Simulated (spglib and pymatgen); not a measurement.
```cif
data_C12Ca12Cl8
_chemical_formula_sum 'Ca12 C12 Cl8'
_space_group_name_H-M_alt 'Cmcm'
_space_group_IT_number 63
_space_group_name_Hall '-C 2c 2'
_cell_length_a 3.84053
_cell_length_b 13.42002
_cell_length_c 11.52305
_cell_angle_alpha 90.000
_cell_angle_beta 90.000
_cell_angle_gamma 90.000
loop_
_atom_site_label
_atom_site_type_symbol
_atom_site_symmetry_multiplicity
_atom_site_Wyckoff_symbol
_atom_site_fract_x
_atom_site_fract_y
_atom_site_fract_z
_atom_site_occupancy
Ca1 Ca 8 f 0.00000 0.65602 0.06114 1
Ca2 Ca 4 c 0.00000 0.12101 0.75000 1
C1 C 8 f 0.00000 0.26727 0.13536 1
C2 C 4 c 0.00000 0.25732 0.25000 1
Cl1 Cl 4 c 0.00000 0.52931 0.25000 1
Cl2 Cl 4 a 0.00000 0.00000 0.00000 1
```

Problem. Which lines does a powder of this crystal give with Cu Kα radiation (λ = 1.54184 Å)?

Solution. Simulated powder pattern, Cu Kα, λ = 1.54184 Å (kinematic, ideal powder, no thermal factors, no anomalous dispersion; the 30 strongest lines at most, above 1 %, up to 2θ = 90°):

```
2θ (°)  I/Imax (%)          hkl
------  ----------  -----------
25.33           11        (111)
26.74           44        (023)
30.68           15        (130)
31.04           17        (004)
31.67           39        (131)
33.86           15        (024)
34.49          100        (132)
35.53           10        (043)
40.32          6.4        (060)
41.80          6.6        (151)
43.40          9.5        (062)
44.06           14        (152)
46.45           21        (115)
47.01          9.7        (063)
47.33          4.3        (006)
47.34           21        (200)
47.64          9.7        (153)
50.49          4.8        (135)
53.80          5.2        (116)
55.10          4.1  (046)+(240)
55.20          9.9        (223)
57.70          4.8        (204)
57.95          4.3        (155)
59.47          4.5        (224)
64.40          5.7        (156)
66.16          4.5        (262)
68.93          5.4        (263)
79.66          7.0        (332)
87.69          5.3     (1 11 3)
88.68          4.2        (178)
```

Structure: Materials Project mp-28160, relaxed with DFT. By spglib and pymatgen, symprec 0.01 Å.
